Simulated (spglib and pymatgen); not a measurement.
Simulated powder pattern, Co Kα, λ = 1.79026 Å (kinematic, ideal powder, no thermal factors, no anomalous dispersion; the 14 strongest lines at most, above 1 %, up to 2θ = 90°):

| 2θ (°) | I/Imax (%) |
|---|---|
| 18.94 | 15 |
| 31.18 | 36 |
| 36.74 | 100 |
| 44.67 | 41 |
| 55.48 | 12 |
| 59.17 | 48 |
| 65.02 | 77 |
| 68.40 | 1.9 |
| 73.87 | 4.1 |
| 77.08 | 11 |
| 82.33 | 7.6 |
| 85.46 | 3.0 |

Q: Which structure gives this pattern?
A. VCu3S4, P-43m (No. 215), a = b = c = 5.3699 Å, α = β = γ = 90.00°
B. Ba(CuS)2, I4/mmm (No. 139), a = b = 3.9019 Å, c = 12.6501 Å, α = β = γ = 90.00°
C. Co2CuS4, Fd-3m, origin choice 1 (No. 227), a = b = c = 9.4213 Å, α = β = γ = 90.00°
D. Cu2GeS3, Cc (No. 9), a = 6.4178 Å, b = 11.2029 Å, c = 6.4398 Å, α = γ = 90.00°, β = 109.07°

A: C, Co2CuS4, Fd-3m, origin choice 1 (No. 227), a = b = c = 9.4213 Å, α = β = γ = 90.00°

Other candidates: VCu3S4, DFT-relaxed, Materials Project mp-3762; Cu2GeS3, DFT-relaxed, Materials Project mp-15252; Ba(CuS)2, DFT-relaxed, Materials Project mp-4255.

Coordinates from mp-3925 of the Materials Project (computed, not measured). Analysis: spglib and pymatgen, 0.01 Å.
